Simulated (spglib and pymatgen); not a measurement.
Simulated powder pattern, Fe Kα, λ = 1.93735 Å (kinematic, ideal powder, no thermal factors, no anomalous dispersion; the 14 strongest lines at most, above 1 %, up to 2θ = 90°):

```tsv
2θ (°)	I/Imax (%)
24.04	100
26.78	19
27.99	33
31.26	23
36.29	15
42.46	8.0
47.96	11
48.05	23
58.23	27
58.45	54
78.20	9.1
86.36	16
86.67	7.8
87.94	16
```

Problem. Pick the candidate that matches the pattern.
(A) Li2NiO3, C2/m (No. 12), a = 4.8343 Å, b = 8.3664 Å, c = 4.9289 Å, α = γ = 90.00°, β = 109.33°
(B) Li2NiO2, P-3m1 (No. 164), a = b = 3.0900 Å, c = 4.9887 Å, α = β = 90.00°, γ = 120.00°
(C) LiNiO2, R-3m, hexagonal axes (No. 166), a = b = 2.8573 Å, c = 14.0616 Å, α = β = 90.00°, γ = 120.00°
(D) LiNiO2, P1 (No. 1), a = 4.9987 Å, b = 5.0158 Å, c = 5.0641 Å, α = 71.03°, β = 79.95°, γ = 60.93°

Solution. A, Li2NiO3, C2/m (No. 12), a = 4.8343 Å, b = 8.3664 Å, c = 4.9289 Å, α = γ = 90.00°, β = 109.33°

Other candidates: LiNiO2, DFT-relaxed, Materials Project mp-25411; LiNiO2, DFT-relaxed, Materials Project mp-2348641; Li2NiO2, DFT-relaxed, Materials Project mp-19308.

Coordinates from mp-556550 of the Materials Project (computed, not measured). Analysis: spglib and pymatgen, 0.01 Å.
